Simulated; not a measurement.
Unnamed-code run on FeSi (R3, 8 atoms in the cell): self-consistent single point.

Computed with PBE (plane waves, PAW; the unnamed code).

```
FeSi
1.0
    4.46755     0.00000     0.00000
    0.00000     4.46755     0.00000
    0.00000     0.00000     4.46755
Fe Si
4 4
Cartesian
  3.85550   2.84583   1.62172
  1.62172   3.85550   2.84583
  0.64092   0.64092   0.64092
  2.84583   1.62172   3.85550
  0.70141   1.53237   2.93518
  2.93518   0.70141   1.53237
  3.76614   3.76614   3.76614
  1.53237   2.93518   0.70141
```

Reference input (self-consistent single point, DFT, PBE, plane waves, default PAW files): basis.ecutwfc = 30.9 Ry; kpoints.mp_grid.grid = 6 6 6; hamiltonian.xc = pbe; hamiltonian.pseudopotentials = {kind: paw} (the program's default PAW files); scf.occupations.method = fermi_dirac; scf.occupations.width = 0.0037 Ry. This run's input differs from it in these lines:

```diff
@@ -26,3 +26,3 @@
     method: fermi_dirac
-    width: 0.0037 Ry
+    width: 0.0147 Ry
 output:
```

Log, with long lists cut:

```
SCF iter   1: F=—  HF=-20469.657841 eV  |F-HF|=—  |Δ(HF+E_count)|=         —  Δρ=6.66e-3  dr2=8.18e-3  ethr=1.77e-3  ⟨swp⟩=6.2  Hψ=7575  notcnv=0
all-band conjugate gradients solve this SCF's bands
preconditioner: auto → Kerker (q_TF=auto, 2.679 Å⁻¹)
SCF iter   2: F=—  HF=-20469.657663 eV  |F-HF|=—  |Δ(HF+E_count)|=   1.79e-4  Δρ=3.61e-3  dr2=3.60e-3  ethr=1.02e-5  ⟨swp⟩=2.2  Hψ=2951  notcnv=0
SCF iter   3: F=—  HF=-20469.657679 eV  |F-HF|=—  |Δ(HF+E_count)|=   1.68e-5  Δρ=1.05e-3  dr2=4.90e-4  ethr=4.50e-6  ⟨swp⟩=2.1  Hψ=2493  notcnv=0
SCF iter   4: F=—  HF=-20469.657611 eV  |F-HF|=—  |Δ(HF+E_count)|=   6.81e-5  Δρ=2.60e-4  dr2=3.60e-5  ethr=6.12e-7  ⟨swp⟩=2.2  Hψ=2811  notcnv=0
SCF iter   5: F=—  HF=-20469.657520 eV  |F-HF|=—  |Δ(HF+E_count)|=   9.09e-5  Δρ=3.86e-5  dr2=9.98e-7  ethr=4.50e-8  ⟨swp⟩=2.8  Hψ=3775  notcnv=0
SCF iter   6: F=—  HF=-20469.657520 eV  |F-HF|=—  |Δ(HF+E_count)|=   1.30e-7  Δρ=2.37e-5  dr2=4.28e-7  ethr=1.25e-9  ⟨swp⟩=2.1  Hψ=3093  notcnv=0
SCF iter   7: F=-20469.657520 eV  HF=-20469.657520 eV  |F-HF|=8.53e-8  |Δ(HF+E_count)|=   2.32e-8  Δρ=1.08e-5  dr2=8.80e-8  ethr=1.25e-10  ⟨swp⟩=3.4  Hψ=6755  notcnv=0
SCF 1 converged in 7 iterations: F = -20469.657520 eV  dr2 = 8.80e-8
Free energy (F): -20469.657520 eV
Internal energy: -20468.742847 eV  (E = F + TS)
E sigma→0 (E₀):  -20469.200183 eV
Entropy (-TS):   -0.914673 eV (-114.334 meV/atom)
Fermi energy:    16.532886 eV
--- Forces (eV/Å), atoms counted from 1 ---
  atom   1  Fe    -0.01118058     0.13945228    -0.01029999
  atom   2  Fe    -0.01029999    -0.01118058     0.13945228
  atom   3  Fe    -0.37942404    -0.37942404    -0.37942404
  atom   4  Fe     0.13945228    -0.01029999    -0.01118058
  atom   5  Si     0.08316064    -0.05553148     0.14624446
  atom   6  Si     0.14624446     0.08316064    -0.05553148
  atom   7  Si     0.08758810     0.08758810     0.08758810
  atom   8  Si    -0.05553148     0.14624446     0.08316064
--- Stress (GPa, compression-positive) ---
       -2.162850      -0.179071      -0.179072
       -0.179072      -2.162850      -0.179071
       -0.179071      -0.179072      -2.162850
  P = ⅓ Tr σ = -2.1628 GPa (-21.628 kbar)
  The stress holds the Pulay correction. Without it, at fixed plane waves, as pw.x and ABINIT print it: P = -2.2258 GPa
```

The run converged in 7 iterations. Against the reference run the free energy drops by 52.8 meV/atom, the pressure goes from -3.50 to -2.16 GPa and the largest force goes from 0.807 to 0.657 eV/Å.

The starting cell has typed, rounded lattice constants, without a prior relaxation at this level. Its lattice was rescaled by up to half a per cent. One atom was moved a little off its site on purpose. Spin polarisation is off. The unnamed code's pressure includes its estimate of the finite-basis (Pulay) stress.

Keys are those of the unnamed code.
